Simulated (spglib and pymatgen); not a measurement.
```cif
data_Ga9Os3Tm3
_chemical_formula_sum 'Tm3 Ga9 Os3'
_space_group_name_H-M_alt 'Pm-3m'
_space_group_IT_number 221
_space_group_name_Hall '-P 4 2 3'
_cell_length_a 6.34071
_cell_length_b 6.34071
_cell_length_c 6.34071
_cell_angle_alpha 90.000
_cell_angle_beta 90.000
_cell_angle_gamma 90.000
loop_
_atom_site_label
_atom_site_type_symbol
_atom_site_symmetry_multiplicity
_atom_site_Wyckoff_symbol
_atom_site_fract_x
_atom_site_fract_y
_atom_site_fract_z
_atom_site_occupancy
Tm1 Tm 3 d 0.00000 0.00000 0.50000 1
Ga1 Ga 8 g 0.28839 0.28839 0.28839 1
Ga2 Ga 1 a 0.00000 0.00000 0.00000 1
Os1 Os 3 c 0.00000 0.50000 0.50000 1
```

**Question.** How many optical modes are there at Γ, of which symmetry, and which show in IR and Raman spectra?

**Answer.** Point group m-3m, 15 atoms in the primitive cell, 45 modes. Γ = A1g + Eg + T1g + 2T2g + A2u + Eu + 7T1u + 3T2u. Acoustic: T1u. IR active: 6T1u. Raman active: A1g + Eg + 2T2g. Silent: T1g + A2u + Eu + 3T2u. (Labels as in phonopy's character tables, standard setting.)

Structure: Materials Project mp-1207932, relaxed with DFT. By spglib and pymatgen, symprec 0.01 Å.
